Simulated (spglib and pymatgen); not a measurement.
Space group Pnnm (No. 58); a = 8.2136 Å, b = 8.3960 Å, c = 6.0625 Å, α = β = γ = 90.00°

```tsv
atom	site	symmetry	x	y	z
Zn	4f	..2	0.0000	0.5000	0.2472
Zn	4g	..m	0.1356	0.8632	0.0000
H	4g	..m	0.2245	0.5786	0.0000
P	4g	..m	0.2503	0.2392	0.0000
O	4g	..m	0.1149	0.6237	0.0000
O	8h	1	0.2337	0.3470	0.2077
O	4g	..m	0.1138	0.1091	0.0000
O	4g	..m	0.4163	0.1470	0.0000
```

### Question
Compute the powder pattern for Cu Kα radiation (λ = 1.54184 Å).

### Answer
Simulated powder pattern, Cu Kα, λ = 1.54184 Å (kinematic, ideal powder, no thermal factors, no anomalous dispersion; the 30 strongest lines at most, above 1 %, up to 2θ = 90°):

```
2θ (°)  I/Imax (%)    hkl
------  ----------  -----
15.09          100  (110)
18.05           68  (011)
18.19           91  (101)
23.80           30  (120)
24.12           47  (210)
30.45           86  (220)
33.26           98  (112)
33.84           43  (130)
33.93           28  (221)
34.46           53  (310)
35.32           23  (031)
35.99           27  (301)
36.56           43  (022)
36.85           21  (202)
37.03           23  (131)
37.61           22  (311)
38.44           36  (212)
42.89           14  (222)
47.14           12  (141)
53.07           24  (042)
53.93           36  (402)
55.92           37  (332)
57.36           12  (341)
57.97           29  (242)
58.58           14  (422)
59.31           15  (511)
61.15           22  (004)
63.37           24  (440)
69.84           13  (224)
72.11           12  (314)
```

Structure: Materials Project mp-24004, relaxed with DFT. By spglib and pymatgen, symprec 0.01 Å.
